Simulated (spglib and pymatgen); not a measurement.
Space group P-3m1 (No. 164); a = 3.737 Å, b = 3.737 Å, c = 8.201 Å, α = 90.00°, β = 90.00°, γ = 120.00°

```tsv
atom	site	symmetry	x	y	z
Dy	2d	3m.	0.6667	0.3333	0.1771
C	1b	-3m.	0.0000	0.0000	0.5000
N	2c	3m.	0.0000	0.0000	0.3493
O	2d	3m.	0.3333	0.6667	0.1028
```

**Question.** Describe the stacking of atomic layers parallel to (012) and the surface mesh of an ideal cut.

**Answer.** Surface mesh 3.737 Å × 10.448 Å, angle 90.0°, area 39.04 Å². The stacking repeats (up to a lateral shift) every 2.540 Å. Layers (atoms within 0.1 Å grouped), per mesh:

```tsv
layer	height (Å)	atoms	gap to next (Å)
1	0.01	Dy N	0.46
2	0.47	O	0.32
3	0.79	C	0.32
4	1.12	O	0.46
5	1.57	N Dy	0.98
```

Coordinates from mp-13038 of the Materials Project (computed, not measured). Worked out with spglib and pymatgen to 0.01 Å.
